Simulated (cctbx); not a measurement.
# What is wrong with this refinement?

Cell a = 5.3520 Å, b = 15.0070 Å, c = 15.0790 Å, α = 90.00°, β = 90.00°, γ = 90.00°; space group Fmm2 (no. 42).

The data are simulated with cctbx, not measured: synchrotron X-rays, λ = 0.6889 Å, to d = 0.77 Å, 80 % of the full sphere, strongest reflection 5000 counts, noise from counting, a 2 % proportional error and a noise floor of 4 counts (s.d.); no absorption.

An anisotropic refinement with weights 1/σ² prints:

```text
Rint 0.035, 784 unique reflections to 0.77 A
cycle     R1     wR2    GooF  max shift (A)
   1  0.0606  0.1270   3.079   0.03030
   4  0.0388  0.0817   1.980   0.00018
final R1 0.0388 wR2 0.0817 GooF 1.980  parameters 45  data/parameter 17.4
atom        x        y        z      Ueq    occ   su(xyz)  su(Uiso or U11)
Pb1    0.00000  0.33642  0.49925   0.0097  1.000  0.00008  0.0004
Mo1    0.25316  0.00000  0.49933   0.0115  1.000  0.00033  0.0008
Mo2    0.00000  0.18025  0.40079   0.0071  1.000  0.00021  0.0013
Mo3    0.00000  0.32630  0.09980   0.0095  1.000  0.00022  0.0015
Mo4    0.50000  0.10369  0.32159   0.0048  1.000  0.00019  0.0014
Nb1    0.50000  0.39922  0.17563   0.0086  1.000  0.00023  0.0015
Al1    0.00000  0.00000  0.33401  -0.0193  1.000  0.00038  0.0024  NPD
Al2    0.75000  0.25000  0.24620   0.0176  1.000  0.00128  0.0031
difference map: max 11.80 min -2.46 rms 0.54
Q1    0.0000  0.0000  0.6674    4   12.05  2.80 A from Mo4
Q2    0.0000  0.0000  0.3154    4    4.55  0.28 A from Al1
Q3    0.0000  0.0000  0.9377    4    2.61  1.62 A from Mo1
Q4    0.0000  0.1569  0.2269    8    2.45  1.14 A from Nb1
Q5    0.0000  0.0927  0.8702    8    1.89  0.75 A from Mo4
Q6    0.0000  0.0573  0.1460    8    1.84  0.79 A from Nb1
```

Q: Accept it or mend it, and why?

Mend it. The fault: an atom left out, Si at (1/2, 0, 0.1685). Against the right model at the same level, R1 goes from 0.0178 to 0.0388 and GooF from 0.91 to 1.98, U of Al1 shrinks from 0.0083 to -0.0193 Å², the top difference peak, 12.1 e/Å³, lies 2.80 Å from Mo4 and Al1 goes non-positive-definite. Q1 is the missing atom. With scattering power missing, scale and phases suffer, so peaks may also grow on the heavy atoms.

The compound is Nb2Al3SiMo8Pb2. The right model at the same level gives:

```text
Rint 0.035, 784 unique reflections to 0.77 A
cycle     R1     wR2    GooF  max shift (A)
   1  0.0368  0.0823   2.000   0.00903
   4  0.0178  0.0373   0.908   0.00024
final R1 0.0178 wR2 0.0373 GooF 0.908  parameters 49  data/parameter 16.0
atom        x        y        z      Ueq    occ   su(xyz)  su(Uiso or U11)
Pb1    0.00000  0.33638  0.49918   0.0100  1.000  0.00004  0.0002
Mo1    0.25308  0.00000  0.49928   0.0118  1.000  0.00015  0.0004
Mo2    0.00000  0.18116  0.40099   0.0067  1.000  0.00010  0.0006
Mo3    0.00000  0.32701  0.10025   0.0096  1.000  0.00010  0.0007
Mo4    0.50000  0.10429  0.32139   0.0049  1.000  0.00009  0.0007
Nb1    0.50000  0.39989  0.17532   0.0090  1.000  0.00011  0.0008
Si1    0.50000  0.00000  0.16716   0.0104  1.000  0.00050  0.0032
Al1    0.00000  0.00000  0.33625   0.0083  1.000  0.00055  0.0036
Al2    0.75000  0.25000  0.24539   0.0175  1.000  0.00059  0.0014
Flack x: 0.004(10)
Hooft y: 0.000(17)  Bijvoet pairs: 371
difference map: max 0.79 min -0.84 rms 0.22
Q1    0.0000  0.1683  0.2266    8    0.84  1.28 A from Nb1
Q2    0.1542  0.2002  0.3837   16    0.81  0.91 A from Mo2
Q3    0.0000  0.2284  0.5583    8    0.79  1.05 A from Mo3
Q4    0.0000  0.1692  0.7690    8    0.79  1.25 A from Mo4
Q5    0.0000  0.1005  0.1302    8    0.78  0.68 A from Nb1
Q6    0.0000  0.1008  0.8659    8    0.75  0.67 A from Mo4
```

This is a model crystal, built by substitution and not relaxed, with assumed displacement parameters.

Wall times of the underlying runs (cctbx, Nb2Al3SiMo8Pb2), all on 1 thread of Arm Neoverse N1, shared host:

| run | wall time |
| --- | --- |
| refinement | 0.68 s |
| refinement (altered settings) | 0.64 s |

[Middle refinement cycles are left out of these outputs.]

[Logs are printed without paths, hosts, clocks, repeated set-up lines and the standing remarks that a program may print on its own settings, such as how far it seeks lower states.]
